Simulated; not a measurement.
# Structural relaxation of NaZn2P2HO8 (P-1) (168 atoms)

Aim: bring NaZn2P2HO8 (P-1) (168 atoms) to a nearby minimum of the energy and see what moves.

Method: Kohn-Sham DFT, RPBE+D3(BJ), PAW (set soft_2), plane waves.

## Step 1: The starting structure

The cell holds 168 atoms: 12 Na, 24 Zn, 12 H, 24 P and 96 O. Cell: a = 15.345 Å, b = 17.242 Å, c = 8.799 Å, α = 96.9°, β = 100.4°, γ = 105.8°. It derives from NaZn2P2HO8 (P-1), repeated 3×2×1. NaZn2P2HO8, space group P-1, structure from the Crystallography Open Database, 3 x 2 x 1 conventional cells; every coordinate displaced by a Gaussian of 0.03 Å.

Limits known from the start: The Brillouin zone is sampled at Γ only, in a cell whose shortest periodic width is 9 Å.

## Step 2: Single point at the start

A single point comes first, to see the forces before anything moves.

Input file input.yaml:

```yaml
crystal:
  lattice:
    - [15.345, 0.0, 0.0]
    - [-4.69176, 16.59138, 0.0]
    - [-1.59443, -1.55575, 8.51233]
  atoms:
    - { symbol: Na, position: [0.13908, 0.09471, 0.68899] }
    - { symbol: Na, position: [0.19786, 0.40953, 0.31351] }
    - { symbol: Zn, position: [0.21705, 0.18974, 0.10503] }
    - { symbol: Zn, position: [0.11139, 0.30966, 0.89551] }
    - { symbol: Zn, position: [0.07408, 0.05793, 0.26439] }
    - { symbol: Zn, position: [0.26369, 0.45025, 0.74618] }
    - { symbol: H, position: [0.02498, 0.2991, 0.37854] }
    - { symbol: H, position: [0.30677, 0.20418, 0.61961] }
    - { symbol: P, position: [0.27912, 0.1216, 0.41877] }
    - { symbol: P, position: [0.05331, 0.37657, 0.58021] }
    - { symbol: P, position: [0.03049, 0.1255, 0.94107] }
    - { symbol: P, position: [0.30357, 0.37383, 0.0537] }
    - { symbol: O, position: [0.28864, 0.19198, 0.32125] }
    - { symbol: O, position: [0.04584, 0.31148, 0.68474] }
    - { symbol: O, position: [0.2659, 0.15717, 0.58479] }
    - { symbol: O, position: [0.06747, 0.34386, 0.42352] }
    - { symbol: O, position: [0.03272, 0.09735, 0.44334] }
    - { symbol: O, position: [0.3021, 0.40189, 0.55003] }
    - { symbol: O, position: [0.09055, 0.13202, 0.10484] }
    - { symbol: O, position: [0.24437, 0.37166, 0.89415] }
    - { symbol: O, position: [0.19865, 0.04928, 0.35073] }
    - { symbol: O, position: [0.13896, 0.45235, 0.65191] }
    - { symbol: O, position: [0.02132, 0.04023, 0.83867] }
    - { symbol: O, position: [0.314, 0.45784, 0.1672] }
    - { symbol: O, position: [0.09032, 0.19458, 0.87034] }
    - { symbol: O, position: [0.24156, 0.30972, 0.1302] }
    - { symbol: O, position: [0.27317, 0.13652, 0.95313] }
    - { symbol: O, position: [0.06363, 0.36672, 0.05195] }
    - { symbol: Na, position: [0.13481, 0.58916, 0.69065] }
    - { symbol: Na, position: [0.19775, 0.90625, 0.31302] }
    - { symbol: Zn, position: [0.22235, 0.69231, 0.10787] }
    - { symbol: Zn, position: [0.1087, 0.80857, 0.89855] }
    [... 130 atom lines left out ...]
    - { symbol: O, position: [0.68293, 0.54408, 0.83289] }
    - { symbol: O, position: [0.97835, 0.95347, 0.16136] }
    - { symbol: O, position: [0.75845, 0.69198, 0.86848] }
    - { symbol: O, position: [0.90872, 0.80732, 0.12642] }
    - { symbol: O, position: [0.93474, 0.63727, 0.94985] }
    - { symbol: O, position: [0.73082, 0.86472, 0.05153] }
kpoints:
  mp_grid: { grid: [1, 1, 1] }
hamiltonian:
  xc: rpbe
  dispersion: d3bj
scf:
  occupations: { method: fixed }
output:
  forces: true
  stress: true
  populations: true
  dos:
    method: { smearing: { sigma: 0.15 } }
    de: 0.1
    projected: { site_lists: { H: [H], Na: [Na], O: [O], P: [P], Zn: [Zn] } }
  eigenvalues: true
```

Command:

```console
$ dft run input.yaml --threads 4 --pin off --max-ram 8192MiB --backend cpu --events-out ev --progress --plain --runs-dir out
```

Numbers of over 12 decimals in the logs are rounded to 6 here.

The log of the run:

```text
Engine: dft, x86_64-unknown-linux-gnu
Pseudopotentials: kind: paw
Pseudopotential: Na, paw, valence charge 9, recommended cutoff 420 eV (normal), Na.paw
Pseudopotential: Zn, paw, valence charge 12, recommended cutoff 420 eV (normal), Zn.paw
Pseudopotential: H, paw, valence charge 1, recommended cutoff 420 eV (normal), H.paw
Pseudopotential: P, paw, valence charge 5, recommended cutoff 420 eV (normal), P.paw
Pseudopotential: O, paw, valence charge 6, recommended cutoff 420 eV (normal), O.paw
[... 5 lines on functional and potentials left out ...]
Crystal: 168 atoms, lattice volume = 2167.194 Å³
Basis set: ecut = 420 eV, 42379 PW (Γ), exchange–correlation on 216×240×120 points (8 copies of the dense FFT grid, shifted against one another)
Bands: 720, of which v1, the nominal top of the filled ones, is band 552 counted from 1 (551 counted from 0)
Symmetry: 1 space group operations
Space group: P1 (ITA 1), of the structure as read, at distance tolerance 1.3e-4 Å
k-points: 1
[... 15 lines on functional and potentials left out ...]
Initial density: superposition of atomic densities (neutral atoms: chi_scale 0, normalization atom), corrected by the library's trained network
Initial wavefunctions: pseudopotential atomic-orbital guess
Functional: x = rpbe, c = pbe(β = 0.066725)
SCF iter   1: F=—  HF=-170864.634019 eV  |F-HF|=—  |Δ(HF+E_count)|=         —  Δρ=5.18e-3  dr2=4.67e-1  ethr=1.77e-3  ⟨swp⟩=5.0  Hψ=2750  notcnv=0  defer=163
preconditioner: auto → Resta (q_TF=auto, 2.438 Å⁻¹)  ε∞=3.4  [insulator: Δε(μ)=4.178 eV  Ē_g=16.787 eV  n_scr=530 (ndim 8)  ℏωp=26.2 eV  f_vac=0.196  ε∞_Penn≈3.4]
SCF iter   2: F=—  HF=-170864.526946 eV  |F-HF|=—  |Δ(HF+E_count)|=   1.07e-1  Δρ=2.07e-3  dr2=8.26e-2  ethr=4.23e-5  ⟨swp⟩=3.0  Hψ=1216  notcnv=0  defer=166
SCF iter   3: F=—  HF=-170864.520804 eV  |F-HF|=—  |Δ(HF+E_count)|=   6.14e-3  Δρ=1.33e-3  dr2=3.01e-2  ethr=7.48e-6  ⟨swp⟩=2.0  Hψ=958  notcnv=0  defer=166
SCF iter   4: F=—  HF=-170864.517637 eV  |F-HF|=—  |Δ(HF+E_count)|=   3.17e-3  Δρ=4.61e-4  dr2=3.85e-3  ethr=2.73e-6  ⟨swp⟩=3.0  Hψ=970  notcnv=0  defer=166
SCF iter   5: F=—  HF=-170864.516962 eV  |F-HF|=—  |Δ(HF+E_count)|=   6.75e-4  Δρ=1.60e-4  dr2=5.92e-4  ethr=3.49e-7  ⟨swp⟩=3.0  Hψ=1252  notcnv=0  defer=166
SCF iter   6: F=—  HF=-170864.517258 eV  |F-HF|=—  |Δ(HF+E_count)|=   2.95e-4  Δρ=7.22e-5  dr2=1.05e-4  ethr=5.36e-8  ⟨swp⟩=2.0  Hψ=1101  notcnv=0  defer=166
SCF iter   7: F=—  HF=-170864.517247 eV  |F-HF|=—  |Δ(HF+E_count)|=   1.09e-5  Δρ=3.01e-5  dr2=1.62e-5  ethr=9.49e-9  ⟨swp⟩=2.0  Hψ=1099  notcnv=0  defer=166
SCF iter   8: F=—  HF=-170864.516092 eV  |F-HF|=—  |Δ(HF+E_count)|=   1.15e-3  Δρ=1.12e-5  dr2=2.16e-6  ethr=1.46e-9  ⟨swp⟩=3.0  Hψ=1310  notcnv=0  defer=166
SCF iter   9: F=—  HF=-170864.516091 eV  |F-HF|=—  |Δ(HF+E_count)|=   7.57e-7  Δρ=6.11e-6  dr2=6.29e-7  ethr=1.96e-10  ⟨swp⟩=3.0  Hψ=1449  notcnv=0  defer=166
SCF iter  10: F=-170864.516091 eV  HF=-170864.516091 eV  |F-HF|=6.15e-8  |Δ(HF+E_count)|=   3.18e-7  Δρ=1.88e-6  dr2=8.46e-8  ethr=9.06e-12  ⟨swp⟩=19.0  Hψ=5362  notcnv=0
SCF 1 converged in 10 iterations: F = -170864.516091 eV  dr2 = 8.46e-8
  greatest PAW one-centre occupation: 0.999 electrons in one spin orbital (limit 2), on the Na atom at site 84 (counted from 0), in its partial waves of l = 0
SCF converged after 10 iterations
Free energy (F): -170864.516091 eV
Harris-Foulkes:  -170864.516091 eV  (|F-HF|=6.15e-8)
Internal energy: -170864.516091 eV  (E = F + TS)
E sigma→0 (E₀):  -170864.516091 eV
Fermi energy:    3.302191 eV
--- Per-component energies (eV) ---
  E_band       = -5708.192834
  E_kinetic    = 23832.720949
  E_local      = -115798.186398  (includes V_loc(G=0)·N_el)
  E_nonlocal   = 21588.774272
  E_hartree    = 45560.547139
  E_xc         = -12557.254288
  E_vxc        = -12588.892425  (∫ρ·V_xc dr)
  E_paw        = -76443.119079  (= ΣΔE_a)
  E_vpaw       = -13863.913534  (= ΣTr[D̂ρ^β])
  E_aug_tail   = 0.212145  (compensation charges beyond the density's cutoff)
  E_ewald      = -56960.586600
  E_disp       = -82.808403  (pairwise vdW)
  E_core_change = -4.815828  (= ΣΔE_core)
  E_smearing   = -0.000000  (= −TS)
  E_closure    = -0.000000  (closes the sum)
  Σ components = -170864.516091   (vs F -170864.516091, Δ=0.00e0)
--- Forces (eV/Å), atoms counted from 1 ---
  atom   1  Na     0.00298332    -0.24585099     0.23329772
  atom   2  Na     0.16907925     0.11605285    -0.10686900
  atom   3  Zn     1.32270815     0.69830450     0.15557298
  atom   4  Zn    -0.28718005     0.63251266     0.31564778
  atom   5  Zn     0.48369086    -0.47207726    -0.74931065
  atom   6  Zn    -0.46467590    -1.01901226    -1.16855277
  atom   7  H     -3.34188524    -6.95543961    -4.25386290
  atom   8  H      3.15385379     7.38935713     3.31510423
  atom   9  P      1.30229743     3.54335323    -0.36900207
  atom  10  P      2.06630264     0.80646892     5.23888204
  atom  11  P      0.30844867    -0.41614548    -2.33857906
  atom  12  P     -1.77891127     1.33244808     3.99830612
  atom  13  O     -0.40872401    -0.70205785     0.05528371
  atom  14  O      0.19496020    -0.58881743    -0.02471855
[...]
atom 167  O      1.09680713    -0.48379310    -0.53855009
  atom 168  O     -0.22270089    -0.02459279    -0.06131330
  max |Σ_I F_I| component: 3.29e-5 eV/Å
--- Stress (GPa, compression-positive) ---
        3.327314       1.973931       1.610716
        1.973935       6.200044       2.632789
        1.610722       2.632779       2.944139
  P = ⅓ Tr σ = 4.1572 GPa (41.572 kbar)
--- Band table (eV) ---
  k-point 0: bands = ["-46.1982", "-46.1469", "-46.1000", "-45.9994", [... 704 levels ...], "14.5274", "14.5431", "14.5688", "14.5839", "14.6053", "14.6414", "14.6645", "14.6773", "14.6898", "14.7283", "14.7615", "14.7859"]
--- Löwdin populations: 168 sites ---
  site symbol       q [e]
     0     Na      8.2197
     1     Na      8.2206
     2     Zn     10.4762
[...]
167      O      6.9655
  spilling = 0.012203 (of n_electrons = 1104.000000)
```

It took 40 s on 4 threads of Intel Xeon 6975P-C (Granite Rapids), shared host; peak memory 4 GiB.

In the SCF lines HF is the Harris–Foulkes energy and dr2 the Hartree energy of the density residual, in eV; the loop may stop once dr2 is under the threshold and the program's other checks hold. Hψ counts applications of the Hamiltonian.

Numbers from this run:

- free energy: -170864.5161 eV
- free energy per atom: -1017.0507 eV/atom
- SCF cycles: 10
- pressure: 4.157 GPa
- r.m.s. force component: 2.204 eV/Å
- longest force: 14.52 eV/Å
- Fermi energy: 3.302 eV
- gap (highest filled to lowest empty level): 4.106 eV
- spilling of the projection: 0.0122

The r.m.s. force component of 2.2 eV/Å and the pressure of 4.2 GPa set the starting point.

Neighbours are counted within 2.02 Å (O-P), 2.33 Å (O-Zn), 1.21 Å (O-H), 3.02 Å (O-Na).

Length of the force by element and coordination:

```
element  coordination  atoms  mean length of the force (eV/Å)  spread   least   most
      H           all     12                             8.02    3.16    3.05   14.5
     Na           all     12                            0.211  0.0863  0.0985  0.339
      O           all     96                             2.42    2.56   0.232   14.5
      O             2     12                             1.13   0.789   0.234   3.08
      O             3     84                             2.60    2.67   0.232   14.5
      P           all     24                             3.47    1.55    1.08   6.74
     Zn           all     24                            0.844   0.343   0.222   1.62
```

## Step 3: Relaxation

The atoms are relaxed in the fixed cell, aiming at the force tolerance of the input.

input.yaml, the sections that differ from step 2:

```yaml
output:
  forces: true
relax:
  f_tol: 0.03
  max_steps: 111
# crystal, kpoints, hamiltonian, scf: as in step 2
```

The log of the run:

```text
[...]
Crystal: 168 atoms, lattice volume = 2167.194 Å³
Basis set: ecut = 420 eV, 42379 PW (Γ), exchange–correlation on 216×240×120 points (8 copies of the dense FFT grid, shifted against one another)
Bands: 720, of which v1, the nominal top of the filled ones, is band 552 counted from 1 (551 counted from 0)
Symmetry: 1 space group operations
[...]
k-points: 1
[...]
SCF iter   1: F=—  HF=-170864.643912 eV  |F-HF|=—  |Δ(HF+E_count)|=         —  Δρ=5.21e-3  dr2=4.76e-1  ethr=1.77e-3  ⟨swp⟩=5.0  Hψ=2460  notcnv=0  defer=161
[...]
SCF iter   7: F=-170864.516083 eV  HF=-170864.516096 eV  |F-HF|=1.25e-5  |Δ(HF+E_count)|=   2.86e-6  Δρ=2.58e-5  dr2=1.31e-5  ethr=2.04e-9  ⟨swp⟩=5.0  Hψ=2276  notcnv=0
SCF 1 converged in 7 iterations: F = -170864.516083 eV  dr2 = 1.31e-5
[...]
relax step   1: F+E_penalty+E_count = -170864.51608349 eV  Δ(F+E_penalty+E_count) = +0.000e0 eV  max|allowed force component| = 1.170e1 eV/Å  Δτ_max = 0.0000 Å  (7 SCF iters, dr2 threshold 2.25e-5 eV, accepted)
[...]
relax step   2: F+E_penalty+E_count = -170873.31570104 eV  Δ(F+E_penalty+E_count) = -8.800e0 eV  max|allowed force component| = 3.227e0 eV/Å  Δτ_max = 0.1003 Å  (7 SCF iters, dr2 threshold 1.00e-4 eV, accepted)
[...]
relax step   3: F+E_penalty+E_count = -170875.74502242 eV  Δ(F+E_penalty+E_count) = -2.429e0 eV  max|allowed force component| = 1.018e0 eV/Å  Δτ_max = 0.1300 Å  (7 SCF iters, dr2 threshold 1.00e-4 eV, accepted)
relax step   4: F+E_penalty+E_count = -170876.24122868 eV  Δ(F+E_penalty+E_count) = -4.962e-1 eV  max|allowed force component| = 2.013e-1 eV/Å  Δτ_max = 0.2000 Å  (8 SCF iters, dr2 threshold 7.89e-5 eV, accepted)
relax step   5: F+E_penalty+E_count = -170876.31739171 eV  Δ(F+E_penalty+E_count) = -7.616e-2 eV  max|allowed force component| = 9.318e-2 eV/Å  Δτ_max = 0.0641 Å  (8 SCF iters, dr2 threshold 2.53e-6 eV, accepted)
relax step   6: F+E_penalty+E_count = -170876.32992680 eV  Δ(F+E_penalty+E_count) = -1.254e-2 eV  max|allowed force component| = 4.596e-2 eV/Å  Δτ_max = 0.0202 Å  (8 SCF iters, accepted)
[...]
relax step   7: F+E_penalty+E_count = -170876.33355860 eV  Δ(F+E_penalty+E_count) = -3.632e-3 eV  max|allowed force component| = 8.872e-3 eV/Å  Δτ_max = 0.0114 Å  (8 SCF iters, accepted)
SCF converged after 8 iterations
Free energy (F): -170876.333559 eV
[...]
Internal energy: -170876.333559 eV  (E = F + TS)
E sigma→0 (E₀):  -170876.333559 eV
Fermi energy:    2.974529 eV
[...]
--- Forces (eV/Å), atoms counted from 1 ---
  atom   1  Na     0.00019220     0.00112332     0.00275227
  atom   2  Na    -0.00002135    -0.00165225    -0.00225410
  atom   3  Zn    -0.00314452     0.00297338     0.00705508
  atom   4  Zn     0.00320861    -0.00120089    -0.00751024
  atom   5  Zn     0.00341274     0.00472777     0.00296444
  atom   6  Zn    -0.00227144    -0.00475557    -0.00314131
  atom   7  H      0.00486336     0.00134737    -0.00152340
  atom   8  H     -0.00507828    -0.00047447     0.00130898
  atom   9  P     -0.00226886     0.00169400    -0.00360951
  atom  10  P      0.00321589     0.00096649     0.00389481
  atom  11  P      0.00536621     0.00305282     0.00393821
  atom  12  P     -0.00487747    -0.00330155    -0.00313688
  atom  13  O      0.00023469    -0.00063651    -0.00494353
  atom  14  O     -0.00087212     0.00010993     0.00473391
[...]
atom 167  O      0.00067018    -0.00165068    -0.00532830
  atom 168  O     -0.00094199     0.00099537     0.00499720
  max |Σ_I F_I| component: 1.87e-5 eV/Å
--- Relaxed structure (7 steps of the walk, 7 accepted, 0 SCFs on fresh bases) ---
  F+E_penalty+E_count = -170876.33355860 eV   max|allowed force component| = 8.872e-3 eV/Å
  atoms:
    - { symbol: Na, position: [0.136172, 0.090363, 0.694209] }
    - { symbol: Na, position: [0.197572, 0.409936, 0.306612] }
    - { symbol: Zn, position: [0.223084, 0.191061, 0.100667] }
    - { symbol: Zn, position: [0.110699, 0.309196, 0.900244] }
[...]
- { symbol: O, position: [0.733442, 0.867507, 0.059743] }
```

Run time: 2.1 min. Hardware: 4 threads; peak memory 3.6 GiB.

The steps of the relaxation:

```
step  energy less that of the first step (eV)  largest force component (eV/Å)
   1                                   0.0000                         11.6963
   2                                  -8.7996                          3.2268
   3                                 -11.2289                          1.0180
   4                                 -11.7251                          0.2013
   5                                 -11.8013                          0.0932
   6                                 -11.8138                          0.0460
   7                                 -11.8175                          0.0089
```

The atoms that moved most (Å):

```
atom      dx      dy      dz  length
  H7   0.161  -0.248   0.002   0.296
 H63   0.118  -0.244   0.028   0.272
H120  -0.105   0.235  -0.018   0.258
 H91   0.118  -0.213   0.025   0.244
 H64  -0.116   0.201  -0.022   0.233
 H92  -0.112   0.201  -0.005   0.231
  H8  -0.120   0.194   0.020   0.229
 H36  -0.097   0.188  -0.002   0.212
```

The relaxation changed the energy by -70.3 meV/atom, and atoms moved by 0.11 Å r.m.s., 0.30 Å at most.

[end of part 1 of 2]

[Logs are printed without paths, hosts, clocks, repeated set-up lines and the standing remarks that a program may print on its own settings, such as how far it seeks lower states.]

[Hosts, paths, dates, database ids (printed as entryN), source tags and the programs' standing remarks are cut or masked in the printed files.]
